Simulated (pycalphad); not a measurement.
## Phase fractions of Zn-86.4Al (at.%)

CALPHAD calculation (pycalphad, COST 507 light-alloy database (1999)), 1 atm. These are 1990s assessments: newer ones move some temperatures and phases. Phase fractions are per mole of atoms. Diffusion is slow at the low end, where real alloys seldom reach equilibrium.

```json
[
 {"T (K)": "900", "liquid": "1.000", "fcc": "-", "hcp (Zn)": "-"},
 {"T (K)": "850", "liquid": "0.240", "fcc": "0.760", "hcp (Zn)": "-"},
 {"T (K)": "800", "liquid": "-", "fcc": "1.000", "hcp (Zn)": "-"},
 {"T (K)": "550", "liquid": "-", "fcc": "1.000", "hcp (Zn)": "-"},
 {"T (K)": "500", "liquid": "-", "fcc": "0.937", "hcp (Zn)": "0.063"},
 {"T (K)": "450", "liquid": "-", "fcc": "0.905", "hcp (Zn)": "0.095"},
 {"T (K)": "400", "liquid": "-", "fcc": "0.887", "hcp (Zn)": "0.113"},
 {"T (K)": "350", "liquid": "-", "fcc": "0.875", "hcp (Zn)": "0.125"}
]
```
